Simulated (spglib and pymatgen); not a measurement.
**Sn2PCO6 in P2₁/c**

Space group P2₁/c (No. 14); a = 4.8277 Å, b = 6.0334 Å, c = 22.7456 Å, α = γ = 90.00°, β = 94.88°

```csv
atom,site,symmetry,x,y,z
Sn,4e,1,0.2491,0.3499,0.1840
Sn,4e,1,0.2382,0.8707,0.0699
P,4e,1,0.2266,0.2358,0.3275
C,4e,1,0.4378,0.4159,0.0210
O,4e,1,0.0891,0.6924,0.1632
O,4e,1,0.2545,0.4069,0.2777
O,4e,1,0.2703,0.4889,0.0566
O,4e,1,0.3474,0.0058,0.3131
O,4e,1,0.5108,0.2159,0.0168
O,4e,1,0.3571,0.3347,0.3865
```

Decompose the zone-centre vibrations into irreducible representations and say which are IR or Raman active.

Point group 2/m, 40 atoms in the primitive cell, 120 modes. Γ = 30Ag + 30Bg + 30Au + 30Bu. Acoustic: Au + 2Bu. IR active: 29Au + 28Bu. Raman active: 30Ag + 30Bg. Silent: none. (Labels as in phonopy's character tables, standard setting.)

The structure is the DFT-relaxed one (GGA, GGA+U or r2SCAN) of Materials Project entry mp-559291. By spglib and pymatgen, symprec 0.01 Å.
